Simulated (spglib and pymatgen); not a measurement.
Space group I4mm (No. 107); a = b = 4.2655 Å, c = 9.9645 Å, α = β = γ = 90.00°

```
atom  site  symmetry       x       y       z
----  ----  --------  ------  ------  ------
La      2a       4mm  0.0000  0.0000  0.9993
Si      2a       4mm  0.0000  0.0000  0.4177
Si      4b      2mm.  0.0000  0.5000  0.2607
Ru      2a       4mm  0.0000  0.0000  0.6556
```

Question: Do the factor-group analysis of the Γ-point phonons.

Answer: Point group 4mm, 5 atoms in the primitive cell, 15 modes. Γ = 4A1 + B1 + 5E. Acoustic: A1 + E. IR active: 3A1 + 4E. Raman active: 3A1 + B1 + 4E. Silent: none. (Labels as in phonopy's character tables, standard setting.)

The structure is the DFT-relaxed one (GGA, GGA+U or r2SCAN) of Materials Project entry mp-1069594. Worked out with spglib and pymatgen to 0.01 Å.
